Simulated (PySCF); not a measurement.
Gas-phase reaction: 2 GeF₃ + 3 H₂ ⇌ Ge₂H₆ + 3 F₂

Energies from PySCF, thermal terms from the rigid-rotor harmonic-oscillator model, ideal gas at 1 bar. † marks an energy on the PBE0/def2-TZVP geometry and frequencies. MP2 freezes the core. Open shells (unrestricted): GeF₃ (multiplicity 2); the rest are closed-shell singlets. Ge: all electrons, no relativistic terms. GeF₃: computed as isolated molecules; such fragments, hydroxides, amides, oligomers or adducts are transient or little studied in the gas. MP2 isn't extrapolated to the basis-set limit.

| level | ΔH°(298 K), kJ |
|---|---|
| HF/def2-TZVP† | ? |
| MP2/def2-TZVPP† | 1730 |
| r2SCAN/def2-TZVP† | 1647 |
| ωB97M-V/def2-TZVP† | ? |
| ωB97X-V/def2-TZVP† | 1612 |

### Question
Some entries are withheld; supply them.

### Answer

- HF/def2-TZVP†, ΔH°(298 K), kJ: 1832
- ωB97M-V/def2-TZVP†, ΔH°(298 K), kJ: 1632
